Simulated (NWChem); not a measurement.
```tsv
	SMILES	formula	geometry optimised at
A	N[Si@H]([SiH2]O)F	Si2NH6OF	B3LYP/6-31G* (spherical d)
B	CC(S)(C)C	C4H10S	B3LYP/6-31G* (spherical d)
C	C[Si@@H](F)OC#N	C2H4FNOSi	PBE-D3(BJ)/def2-SVP
D	C=C([SiH3])C#C	C4H6Si	B3LYP/6-31G* (spherical d)
```

### Question
Rank by solvation free energy in water, lowest first, as NWChem gives it at PBE/def2-SVP with SMD on gas-phase geometries. Flexible species stand in one conformer each, which need not be the lowest.

### Answer
A (-4.6 kcal/mol), C (-1.7 kcal/mol), B (0.1 kcal/mol), D (2.4 kcal/mol)
